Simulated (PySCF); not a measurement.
Gas-phase reaction: 3 Ge2O2 + 4 H2 = 3 GeO2 + Ge3H8

Computed with PySCF and rigid-rotor harmonic-oscillator thermochemistry at 1 bar. † marks an energy on the PBE0/def2-TZVP geometry and frequencies; other levels use their own. CCSD(T) freezes the core. 6-31G* has spherical d functions here. All species are closed-shell singlets. Ge: all electrons, no relativistic terms. Ge2O2, GeO2: computed as isolated molecules; such fragments, hydroxides, amides, oligomers or adducts are transient or little studied in the gas. CCSD(T) isn't extrapolated to the basis-set limit. The harmonic model lacks anharmonicity and excited electronic states, which grow with temperature; levels with a mode under 35 cm⁻¹ are left out. Internal rotation in Ge3H8 is treated as a harmonic vibration of one conformer, which makes the entropy rough. Warning, large T1 diagnostic: GeO2 (CCSD(T)/def2-SVP†).

```tsv
level	ΔE electronic, kJ	ΔH°(298 K), kJ	ΔS°(298 K), J/K	ΔG°(800 K), kJ
BLYP/def2-TZVP†	736	766	-295	1008
CCSD(T)/def2-SVP†	664	694	-295	937
HF/6-31G*	894	925	-286	1161
HF/def2-TZVP†	905	935	-295	1178
PBE0/def2-QZVP†	713	743	-295	985
LDA/def2-TZVP†	636	666	-295	908
```
ΔH° is lowest at LDA/def2-TZVP† and highest at HF/def2-TZVP†. No reference value is set beside these.
